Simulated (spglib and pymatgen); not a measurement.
Space group P4/nmm, origin choice 1 (No. 129); a = b = 8.0838 Å, c = 4.6317 Å, α = β = γ = 90.00°

| atom | site | symmetry | x | y | z |
|---|---|---|---|---|---|
| Dy | 2c | 4mm | 0.0000 | 0.5000 | 0.2206 |
| Si | 4e | ..2/m | 0.2500 | 0.2500 | 0.5000 |
| Ni | 4d | ..2/m | 0.2500 | 0.2500 | 0.0000 |
| Ni | 8i | .m. | 0.0000 | 0.1467 | 0.2385 |
| Ni | 8i | .m. | 0.2756 | 0.0000 | 0.2708 |

Do the factor-group analysis of the Γ-point phonons.

Point group 4/mmm, 26 atoms in the primitive cell, 78 modes. Γ = 5A1g + 2A2g + 4B1g + 2B2g + 7Eg + 4A1u + 9A2u + 6B1u + 6B2u + 13Eu. Acoustic: A2u + Eu. IR active: 8A2u + 12Eu. Raman active: 5A1g + 4B1g + 2B2g + 7Eg. Silent: 2A2g + 4A1u + 6B1u + 6B2u. (Labels as in phonopy's character tables, standard setting.)

Coordinates from mp-542389 of the Materials Project (computed, not measured). By spglib and pymatgen, symprec 0.01 Å.
